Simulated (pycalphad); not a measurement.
# Effect of Cr content in Mn-Cr

Source of the numbers: pycalphad with the COST 507 light-alloy database (1999); pressure 1 atm. The database dates from 1999; later assessments differ in places, in temperatures and in the compounds included. Phase fractions are per mole of atoms.

```csv
alloy,liquidus (°C),first solid,solidus (°C),phases at 702 °C
Mn-1.3Cr (at.%),1247,BCC_A2,1247,CBCC_A12 1.00
Mn-2.6Cr (at.%),1249,BCC_A2,1249,CBCC_A12 1.00
Mn-3.9Cr (at.%),1252,BCC_A2,1251,CBCC_A12 1.00
Mn-5.2Cr (at.%),1255,BCC_A2,1253,CBCC_A12 1.00
Mn-7.8Cr (at.%),1262,BCC_A2,1258,CBCC_A12 1.00
Mn-15.6Cr (at.%),1308,HIGH_SIGMA,1279,"SIGMA 0.61, CBCC_A12 0.39"
```

Database names, with the compositions (at.%) that they take in these runs: SIGMA: Mn 76-81 Cr 19-24; HIGH_SIGMA: Mn 78-82 Cr 18-22. BCC_A2 is bcc; CBCC_A12 is α-Mn.
